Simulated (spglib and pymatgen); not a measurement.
Nd$_{2}$Co$_{5}$B$_{2}$: one structure

```cif
data_B8Co20Nd8
_chemical_formula_sum 'Nd8 Co20 B8'
_space_group_name_H-M_alt 'P63/mmc'
_space_group_IT_number 194
_space_group_name_Hall '-P 6c 2c'
_cell_length_a 5.18153
_cell_length_b 5.18153
_cell_length_c 20.10794
_cell_angle_alpha 90.000
_cell_angle_beta 90.000
_cell_angle_gamma 120.000
loop_
_atom_site_label
_atom_site_type_symbol
_atom_site_symmetry_multiplicity
_atom_site_Wyckoff_symbol
_atom_site_fract_x
_atom_site_fract_y
_atom_site_fract_z
_atom_site_occupancy
Nd1 Nd 4 f 0.33333 0.66667 0.02089 1
Nd2 Nd 4 f 0.33333 0.66667 0.17460 1
Co1 Co 2 a 0.00000 0.00000 0.00000 1
Co2 Co 6 h 0.33592 0.16796 0.25000 1
Co3 Co 12 k 0.32098 0.16049 0.10852 1
B1 B 4 e 0.00000 0.00000 0.17890 1
B2 B 4 f 0.66667 0.33333 0.17461 1
```

Question: List the strongest reflections for Ag Kα radiation (λ = 0.560885 Å).

Answer: Simulated powder pattern, Ag Kα, λ = 0.560885 Å (kinematic, ideal powder, no thermal factors, no anomalous dispersion; the 30 strongest lines at most, above 1 %, up to 2θ = 30°):

```json
[
 {"2θ (°)": "7.17", "d (Å)": "4.487", "I/Imax (%)": "6.8", "hkl": "(1 0 -1 0)"},
 {"2θ (°)": "7.34", "d (Å)": "4.380", "I/Imax (%)": "17", "hkl": "(1 0 -1 1)"},
 {"2θ (°)": "11.99", "d (Å)": "2.685", "I/Imax (%)": "23", "hkl": "(1 0 -1 6)"},
 {"2θ (°)": "12.43", "d (Å)": "2.591", "I/Imax (%)": "41", "hkl": "(1 1 -2 0)"},
 {"2θ (°)": "12.81", "d (Å)": "2.513", "I/Imax (%)": "8.2", "hkl": "(0008)"},
 {"2θ (°)": "12.84", "d (Å)": "2.509", "I/Imax (%)": "12", "hkl": "(1 1 -2 2)"},
 {"2θ (°)": "13.31", "d (Å)": "2.419", "I/Imax (%)": "100", "hkl": "(1 0 -1 7)"},
 {"2θ (°)": "13.99", "d (Å)": "2.303", "I/Imax (%)": "18", "hkl": "(1 1 -2 4)"},
 {"2θ (°)": "14.36", "d (Å)": "2.244", "I/Imax (%)": "30", "hkl": "(2 0 -2 0)"},
 {"2θ (°)": "14.45", "d (Å)": "2.230", "I/Imax (%)": "87", "hkl": "(2 0 -2 1)"},
 {"2θ (°)": "14.69", "d (Å)": "2.193", "I/Imax (%)": "7.3", "hkl": "(1 0 -1 8)"},
 {"2θ (°)": "15.15", "d (Å)": "2.128", "I/Imax (%)": "7.0", "hkl": "(2 0 -2 3)"},
 {"2θ (°)": "15.73", "d (Å)": "2.050", "I/Imax (%)": "92", "hkl": "(1 1 -2 6)"},
 {"2θ (°)": "17.89", "d (Å)": "1.804", "I/Imax (%)": "4.8", "hkl": "(1 1 -2 8)"},
 {"2θ (°)": "20.41", "d (Å)": "1.583", "I/Imax (%)": "5.1", "hkl": "(2 0 -2 9)"},
 {"2θ (°)": "21.36", "d (Å)": "1.513", "I/Imax (%)": "7.8", "hkl": "(2 1 -3 6)"},
 {"2θ (°)": "21.61", "d (Å)": "1.496", "I/Imax (%)": "8.8", "hkl": "(3 0 -3 0)"},
 {"2θ (°)": "22.11", "d (Å)": "1.462", "I/Imax (%)": "10", "hkl": "(1 0 -1 13)"},
 {"2θ (°)": "22.14", "d (Å)": "1.460", "I/Imax (%)": "51", "hkl": "(2 1 -3 7)"},
 {"2θ (°)": "22.52", "d (Å)": "1.436", "I/Imax (%)": "7.9", "hkl": "(0 0 0 14)"},
 {"2θ (°)": "22.56", "d (Å)": "1.434", "I/Imax (%)": "4.5", "hkl": "(3 0 -3 4)"},
 {"2θ (°)": "22.83", "d (Å)": "1.417", "I/Imax (%)": "4.5", "hkl": "(2 0 -2 11)"},
 {"2θ (°)": "22.99", "d (Å)": "1.407", "I/Imax (%)": "5.4", "hkl": "(1 1 -2 12)"},
 {"2θ (°)": "23.70", "d (Å)": "1.366", "I/Imax (%)": "27", "hkl": "(3 0 -3 6)"},
 {"2θ (°)": "25.01", "d (Å)": "1.295", "I/Imax (%)": "33", "hkl": "(2 2 -4 0)"},
 {"2θ (°)": "25.44", "d (Å)": "1.273", "I/Imax (%)": "29", "hkl": "(2 0 -2 13)"},
 {"2θ (°)": "26.81", "d (Å)": "1.210", "I/Imax (%)": "8.9", "hkl": "(2 0 -2 14)"},
 {"2θ (°)": "28.41", "d (Å)": "1.143", "I/Imax (%)": "9.2", "hkl": "(2 1 -3 13)"},
 {"2θ (°)": "28.43", "d (Å)": "1.142", "I/Imax (%)": "21", "hkl": "(3 1 -4 7)"},
 {"2θ (°)": "29.00", "d (Å)": "1.120", "I/Imax (%)": "9.8", "hkl": "(4 0 -4 1)"}
]
```

The structure is the DFT-relaxed one (GGA, GGA+U or r2SCAN) of Materials Project entry mp-1198836. Worked out with spglib and pymatgen to 0.01 Å.
